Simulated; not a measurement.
Worked example: self-consistent single point of LaF3 (I4/mmm, 4 atoms in the cell).

Computed with HSE06 (plane waves, PAW).

```xyz
4
Lattice="-1.9454 1.9454 3.3421 1.9454 -1.9454 3.3421 1.9454 1.9454 -3.3421" Properties=species:S:1:pos:R:3 pbc="T T T"
La     0.0000     0.0000     0.0000
F      0.0000     1.9454     1.6711
F      1.9454     0.0000     1.6711
F      0.0000     0.0000     3.3421
```

Reference input (self-consistent single point, DFT, HSE06, plane waves, default PAW files made with PBE): basis.ecutwfc = 420 eV; kpoints.mp_grid.grid = 6 6 6; kpoints.mp_grid.shift = 0.5 0.5 0.5; hamiltonian.xc = hse06; hamiltonian.pseudopotentials = {kind: paw} (the program's default PAW files); scf.occupations.method = fixed. This run's input differs from it in these lines:

```diff
@@ -19,2 +19,3 @@
   occupations: { method: fixed }
+  algorithm: direct_min
 output:
```

The program printed (abridged):

```
Error: scf.algorithm: direct_min / scf.convergence.dm_fallback with hamiltonian.xc: <hybrid> without scf.eigensolver.kind.support_functions — direct minimisation on plane waves has no term of exact exchange; use an LDA or a GGA, or take scf.algorithm: direct_min and scf.convergence.dm_fallback out of the deck
```

The program stopped before any SCF iteration. 

The starting cell comes from a database of computed structures (which also holds hypothetical and non-ambient phases and stackings), without a prior relaxation at this level. Its lattice was rescaled by a random factor within 2.5 % of one.

Keys are those of the program.
